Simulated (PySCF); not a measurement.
Gas-phase reaction: H₂BNH₂ + H₂ = BH₃ + NH₃

Method: PySCF energies plus ideal-gas RRHO corrections (1 bar). † marks an energy on the PBE0/def2-TZVP geometry and frequencies; other levels use their own. MP2 freezes the core. All species are closed-shell singlets. B3LYP is the form with VWN-RPA correlation. H₂BNH₂: computed as isolated molecules; such fragments, hydroxides, amides, oligomers or adducts are transient or little studied in the gas. MP2 isn't extrapolated to the basis-set limit; its ΔH°(298 K) is 156.6 kJ in def2-SVP and 141.5 kJ in def2-TZVPP. The harmonic model lacks anharmonicity and excited electronic states, which grow with temperature; levels with a mode under 35 cm⁻¹ are left out.

ΔH° and ΔS° at 298 K: B3LYP/def2-TZVP† 143 kJ, 22 J/K; BLYP/def2-TZVP† 147 kJ, 22 J/K; HF/def2-TZVP† 116 kJ, 22 J/K; M06-2X/def2-TZVP† 148 kJ, 22 J/K; MP2/def2-SVP† 157 kJ, 22 J/K; PBE/def2-SVP 168 kJ, 22 J/K.

**Question.** With the heat capacities included, give log10 K (1 bar) at 500, 800, 1000, 1400, 2500 K from B3LYP/def2-TZVP†, BLYP/def2-TZVP†, HF/def2-TZVP†, M06-2X/def2-TZVP†, MP2/def2-SVP†, PBE/def2-SVP.

**Answer.** 
```json
[
 {"T (K)": "500", "B3LYP/def2-TZVP†": "-13.8", "BLYP/def2-TZVP†": "-14.3", "HF/def2-TZVP†": "-11.0", "M06-2X/def2-TZVP†": "-14.4", "MP2/def2-SVP†": "-15.3", "PBE/def2-SVP": "-16.5"},
 {"T (K)": "800", "B3LYP/def2-TZVP†": "-8.3", "BLYP/def2-TZVP†": "-8.6", "HF/def2-TZVP†": "-6.6", "M06-2X/def2-TZVP†": "-8.7", "MP2/def2-SVP†": "-9.2", "PBE/def2-SVP": "-10.0"},
 {"T (K)": "1000", "B3LYP/def2-TZVP†": "-6.6", "BLYP/def2-TZVP†": "-6.8", "HF/def2-TZVP†": "-5.2", "M06-2X/def2-TZVP†": "-6.8", "MP2/def2-SVP†": "-7.3", "PBE/def2-SVP": "-7.9"},
 {"T (K)": "1400", "B3LYP/def2-TZVP†": "-4.6", "BLYP/def2-TZVP†": "-4.7", "HF/def2-TZVP†": "-3.6", "M06-2X/def2-TZVP†": "-4.8", "MP2/def2-SVP†": "-5.1", "PBE/def2-SVP": "-5.5"},
 {"T (K)": "2500", "B3LYP/def2-TZVP†": "-2.4", "BLYP/def2-TZVP†": "-2.5", "HF/def2-TZVP†": "-1.9", "M06-2X/def2-TZVP†": "-2.5", "MP2/def2-SVP†": "-2.7", "PBE/def2-SVP": "-3.0"}
]
```
